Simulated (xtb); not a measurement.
C$_{4}$H$_{9}$S (SMILES [CH2]CSCC), doublet, at a GFN2-xTB geometry. Base run: GFN2-xTB in xtb.

Geometry (Å):
```xyz
14

C      1.3332     1.4598    -0.3394
C      1.6474     0.1515     0.1298
S      0.1981    -1.0725    -0.2516
C     -1.1431    -0.3166     0.7212
C     -1.9575     0.6744    -0.0877
H      1.3788     1.6828    -1.3889
H      0.8747     2.1838     0.3088
H      1.7823     0.0669     1.2048
H      2.4471    -0.3437    -0.4158
H     -0.6911     0.1493     1.5968
H     -1.7623    -1.1534     1.0453
H     -1.3239     1.4839    -0.4450
H     -2.7535     1.0937     0.5253
H     -2.4016     0.1812    -0.9491
```
Charge 0, spin multiplicity 2.
All else is at xtb's defaults.
Base energy -16.30964 Eh.

Variants of this job, named by their change:

```
change        ΔE vs base (kJ/mol)  dipole (D)  G_solv (kcal/mol)  SCF cycles
------------  -------------------  ----------  -----------------  ----------
base                         0.00        2.19                  -          11
acc = 1000                   0.01        2.18                  -           6
alpb = water                -1.34        2.49              -0.67          11
etemp = 1000                -0.09        2.18                  -          11
alpb = thf                 -22.77        2.35              -5.55          11
etemp = 5000               -21.76        1.98                  -          11
alpb = dmf                 -23.52        2.33              -5.71          11
gbsa = chcl3               -21.69        2.46              -5.38          11
```

ALPB and GBSA are two models with their own fitted parameters for each solvent, which aren't always the measured dielectric constant.
